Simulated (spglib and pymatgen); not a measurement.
```cif
data_Al16Ba12Pt16
_chemical_formula_sum 'Ba12 Al16 Pt16'
_space_group_name_H-M_alt 'Cmcm'
_space_group_IT_number 63
_space_group_name_Hall '-C 2c 2'
_cell_length_a 10.89449
_cell_length_b 8.22986
_cell_length_c 11.96657
_cell_angle_alpha 90.000
_cell_angle_beta 90.000
_cell_angle_gamma 90.000
loop_
_atom_site_label
_atom_site_type_symbol
_atom_site_symmetry_multiplicity
_atom_site_Wyckoff_symbol
_atom_site_fract_x
_atom_site_fract_y
_atom_site_fract_z
_atom_site_occupancy
Ba1 Ba 8 e 0.21874 0.00000 0.00000 1
Ba2 Ba 4 c 0.00000 0.02339 0.25000 1
Al1 Al 8 g 0.36474 0.14880 0.25000 1
Al2 Al 8 f 0.00000 0.39734 0.12458 1
Pt1 Pt 8 g 0.18608 0.34664 0.25000 1
Pt2 Pt 8 f 0.00000 0.69955 0.07390 1
```

Problem. How many optical modes are there at Γ, of which symmetry, and which show in IR and Raman spectra?

Solution. Point group mmm, 22 atoms in the primitive cell, 66 modes. Γ = 10Ag + 9B1g + 6B2g + 8B3g + 5Au + 9B1u + 11B2u + 8B3u. Acoustic: B1u + B2u + B3u. IR active: 8B1u + 10B2u + 7B3u. Raman active: 10Ag + 9B1g + 6B2g + 8B3g. Silent: 5Au. (Labels as in phonopy's character tables, standard setting.)

Problem. Can this crystal be polar, piezoelectric or chiral, and how many independent tensor components has it?

Solution. 
| Property | Result |
|---|---|
| Point group | mmm |
| Centre of inversion | yes |
| Chiral (Sohncke) group | no |
| Spontaneous polarisation | forbidden |
| Dielectric tensor | 3 independent; non-zero ε11, ε22, ε33 |
| Piezoelectric tensor | all zero |
| Elastic tensor | 9 independent; non-zero C11, C12, C13, C22, C23, C33, C44, C55, C66 |

(Cartesian frame: a along x, b in the xy plane; Voigt indices.)

The structure is the DFT-relaxed one (GGA, GGA+U or r2SCAN) of Materials Project entry mp-1190157. Worked out with spglib and pymatgen to 0.01 Å.
